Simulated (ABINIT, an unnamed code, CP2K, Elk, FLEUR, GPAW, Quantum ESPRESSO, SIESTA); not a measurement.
## Code comparison for RbBr (Fm-3m, 2 atoms in the cell)

Self-consistent single point.

```xyz
2
Lattice="0.0000 3.4231 3.4231 3.4231 0.0000 3.4231 3.4231 3.4231 0.0000" Properties=species:S:1:pos:R:3 pbc="T T T"
Rb     0.0000     0.0000     0.0000
Br     3.4231     3.4231     3.4231
```

Shared settings, as the unnamed code writes them: kpoints.mp_grid.grid = 7 7 7; scf.occupations.method = fermi_dirac; scf.occupations.width = 0.05 eV. Potentials and cutoffs stand in the table.

```csv
code,model,pressure (GPa),gap on the mesh (eV),cutoff
FLEUR,"PBEsol, all-electron FLAPW (FLEUR), scalar-relativistic valence",–,4.300,Kmax 3.8 1/bohr
Quantum ESPRESSO,"PBEsol, GBRV 1.5 ultrasoft (PBESOL) pseudopotentials",-0.03,4.223,40 Ry
ABINIT,"PBEsol, norm-conserving pseudopotentials (PseudoDojo nc-sr-04 PBEsol standard)",-0.02,4.221,626 eV
Elk,"PBEsol, all-electron FP-LAPW, Elk's shipped species files, APW+lo basis with extra local orbitals",–,4.227,rgkmax 8
GPAW,"PBEsol, GPAW PAW datasets PBEsol (made by gpaw-setup)",0.01,4.225,550 eV
SIESTA,"GGA PBEsol, numerical atomic orbitals TZP, PseudoDojo PBEsol standard norm-conserving potentials (rewritten from UPF to PSML)",-0.19,4.128,grid 350 Ry
CP2K,"PBEsol, GPW, DZVP-MOLOPT-SR-GTH basis, GTH-PBE potentials (GTH_POTENTIALS)",0.32,4.224,grid 500 Ry
unnamed code,"PBEsol, default PAW files made with PBE",-0.02,4.222,420 eV
```

A dash marks a value that a program does not give, or that is left out as unsure.

Gaps are read on the mesh.

The spread over the programs that give each value: pressure within 0.51 GPa; gap on the mesh within 0.172 eV.

SIESTA and CP2K use small atom-centred bases, whose incompleteness enters pressures, forces and empty levels differently from a plane-wave cutoff. FLEUR and Elk treat all electrons, but the usual bases taken here (sphere radii, linearisation, local orbitals, empty states) were not tested for convergence, so the values are no reference for the others. The unnamed code's pressure is given at a fixed set of plane waves, as the other plane-wave codes print theirs.

The starting cell comes from a database of computed structures (which also holds hypothetical and non-ambient phases and stackings), without a prior relaxation at this level. Its lattice was rescaled by a random factor within 2.5 % of one.

Keys are those of the unnamed code.
